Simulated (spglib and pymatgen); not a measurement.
Simulated powder pattern, Co Kα, λ = 1.79026 Å (kinematic, ideal powder, no thermal factors, no anomalous dispersion; the 14 strongest lines at most, above 1 %, up to 2θ = 90°):

```json
[
 {"2θ (°)": "24.50", "I/Imax (%)": "35"},
 {"2θ (°)": "29.34", "I/Imax (%)": "13"},
 {"2θ (°)": "37.83", "I/Imax (%)": "58"},
 {"2θ (°)": "37.99", "I/Imax (%)": "100"},
 {"2θ (°)": "46.58", "I/Imax (%)": "20"},
 {"2θ (°)": "47.41", "I/Imax (%)": "9.5"},
 {"2θ (°)": "53.16", "I/Imax (%)": "17"},
 {"2θ (°)": "59.45", "I/Imax (%)": "15"},
 {"2θ (°)": "60.16", "I/Imax (%)": "9.0"},
 {"2θ (°)": "62.09", "I/Imax (%)": "46"},
 {"2θ (°)": "62.44", "I/Imax (%)": "20"},
 {"2θ (°)": "66.47", "I/Imax (%)": "11"},
 {"2θ (°)": "72.07", "I/Imax (%)": "9.4"},
 {"2θ (°)": "75.37", "I/Imax (%)": "12"}
]
```

**Question.** Which structure gives this pattern?
A. Ba5P4, Cmce (No. 64), a = 16.7289 Å, b = 8.4306 Å, c = 8.5114 Å, α = β = γ = 90.00°
B. FeP4, C2/c (No. 15), a = 5.0356 Å, b = 10.3620 Å, c = 11.0489 Å, α = γ = 90.00°, β = 91.20°
C. AlP, P6₃mc (No. 186), a = b = 3.8635 Å, c = 6.3414 Å, α = β = 90.00°, γ = 120.00°
D. FeSi2, P4/mmm (No. 123), a = b = 2.6794 Å, c = 5.1049 Å, α = β = γ = 90.00°

**Answer.** B, FeP4, C2/c (No. 15), a = 5.0356 Å, b = 10.3620 Å, c = 11.0489 Å, α = γ = 90.00°, β = 91.20°

Other candidates: FeSi2, DFT-relaxed, Materials Project mp-20738; Ba5P4, DFT-relaxed, Materials Project mp-1105231; AlP, DFT-relaxed, Materials Project mp-8880.

Coordinates from mp-570553 of the Materials Project (computed, not measured). (spglib and pymatgen; tolerance 0.01 Å.)
